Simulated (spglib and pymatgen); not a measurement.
Tl₂SiHgSe₄: one structure

Tl2SiHgSe4: tetragonal, a = 8.1901 Å, b = 8.1901 Å, c = 6.8687 Å, α = 90.00°, β = 90.00°, γ = 90.00°.

**Question.** Give the spacings of the planes (032) and (102) and the angle between them.

**Answer.** d(032) = 2.137 Å, d(102) = 3.167 Å, angle between normals 55.0°; both lie in the zone [6 2 -3].

**Question.** Compute d for (2 -1 0) and (3 -2 -1) and their interplanar angle.

**Answer.** d(2 -1 0) = 3.663 Å, d(3 -2 -1) = 2.157 Å, angle between normals 19.6°; both lie in the zone [1 2 -1].

**Question.** Compute d for (023) and (1 -1 1) and their interplanar angle.

**Answer.** d(023) = 1.998 Å, d(1 -1 1) = 4.428 Å, angle between normals 72.6°; both lie in the zone [5 3 -2].

Structure: Materials Project mp-1079426, relaxed with DFT. By spglib and pymatgen, symprec 0.01 Å.
